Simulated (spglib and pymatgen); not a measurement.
# VHgO$_{3}$ in P-1

Space group P-1 (No. 2); a = 3.583 Å, b = 4.879 Å, c = 8.626 Å, α = 93.68°, β = 101.54°, γ = 91.26°

| atom | site | symmetry | x | y | z |
|---|---|---|---|---|---|
| V | 2i | 1 | 0.3237 | 0.6201 | 0.1378 |
| Hg | 2i | 1 | 0.1404 | 0.1804 | 0.4230 |
| O | 2i | 1 | 0.3976 | 0.5142 | 0.3283 |
| O | 2i | 1 | 0.3456 | 0.9535 | 0.1600 |
| O | 2i | 1 | 0.7948 | 0.5225 | 0.0898 |

Question: What layers does a cut along (001) meet, and what is the surface unit cell?

Answer: Surface mesh 3.583 Å × 4.879 Å, angle 91.3°, area 17.48 Å². The stacking repeats (up to a lateral shift) every 8.431 Å. Layers (atoms within 0.1 Å grouped), per mesh:

| layer | height (Å) | atoms | formal charge | gap to next (Å) |
|---|---|---|---|---|
| 1 | 0.00 | O | -2 | 0.40 |
| 2 | 0.40 | V | +5 | 0.19 |
| 3 | 0.59 | O | -2 | 1.42 |
| 4 | 2.01 | O | -2 | 0.80 |
| 5 | 2.81 | Hg | +1 | 1.30 |
| 6 | 4.11 | Hg | +1 | 0.80 |
| 7 | 4.91 | O | -2 | 1.42 |
| 8 | 6.32 | O | -2 | 0.19 |
| 9 | 6.51 | V | +5 | 0.40 |
| 10 | 6.92 | O | -2 | 1.51 |

With formal charges V +5, Hg +1, O -2: the layers are charged, but a repeat unit that starts at layer 1 has no dipole, Tasker type II (non-polar for that cut).

Coordinates from mp-29188 of the Materials Project (computed, not measured). By spglib and pymatgen, symprec 0.01 Å.
